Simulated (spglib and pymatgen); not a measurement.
**NdCd3 structure problem**

An unreduced description of a crystal follows.

```xyz
4
Lattice="-0.2240 -4.4700 -2.5052 7.0011 -0.2313 -5.4638 5.2991 4.6223 1.7796" Properties=species:S:1:pos:R:3 pbc="T T T"
Cd    11.4600     1.8595    -4.8024
Cd     3.8731    -3.7266    -4.6578
Cd     6.5227    -1.4154    -3.7680
Nd     8.8104    -0.4516    -5.6922
```

### Question
What is the symmetry of this crystal? Give space group, standard cell and sites.

### Answer
Cubic, point group m-3m, Pearson symbol cF16; the primitive cell holds 4 atoms. Sites, in one of the equivalent choices of origin:

Space group Fm-3m (No. 225); a = 7.2536 Å, b = 7.2536 Å, c = 7.2536 Å, α = 90.00°, β = 90.00°, γ = 90.00°

| atom | site | symmetry | x | y | z |
|---|---|---|---|---|---|
| Nd | 4a | m-3m | 0.0000 | 0.0000 | 0.0000 |
| Cd | 8c | -43m | 0.2500 | 0.2500 | 0.2500 |
| Cd | 4b | m-3m | 0.5000 | 0.5000 | 0.5000 |

Structure: Materials Project mp-1186296, relaxed with DFT. (spglib and pymatgen; tolerance 0.01 Å.)
